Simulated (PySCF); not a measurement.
Gas-phase reaction: 2 Sr + Br2 → 2 SrBr

Method: PySCF energies (xtb for GFN2) plus ideal-gas RRHO corrections (1 bar). Table values come from the NASA 1993 polynomials. † marks an energy on the PBE0/def2-TZVP geometry and frequencies; other levels use their own. MP2 and CCSD(T) freeze the core. Open shells (unrestricted): SrBr (multiplicity 2); the rest are closed-shell singlets. GFN2 has no spin-polarisation term. Sr: scalar-relativistic def2 core potential, no spin-orbit coupling. Br: all electrons, no relativistic terms. MP2 isn't extrapolated to the basis-set limit. CCSD(T) isn't extrapolated to the basis-set limit. The table's entry may be an old estimate for SrBr (not checked at source).

```csv
level,"ΔH°(298 K), kJ"
table,-537.1
CCSD(T)/def2-SVP†,-492.5
CCSD(T)/def2-TZVPP†,-483.1
GFN2-xTB,-451.1
HF/def2-TZVP†,-572.6
MP2/def2-TZVPP†,-506.9
PBE/def2-TZVP†,-502.5
PBE0/def2-QZVP†,___
PBE0/def2-SVP†,-542.3
r2SCAN/def2-TZVP†,___
LDA/def2-TZVP†,___
ωB97X-V/def2-TZVP†,___
```

Fill in the missing entries.


- PBE0/def2-QZVP†, ΔH°(298 K), kJ: -529.6
- r2SCAN/def2-TZVP†, ΔH°(298 K), kJ: -579.7
- LDA/def2-TZVP†, ΔH°(298 K), kJ: -507.7
- ωB97X-V/def2-TZVP†, ΔH°(298 K), kJ: -535.0
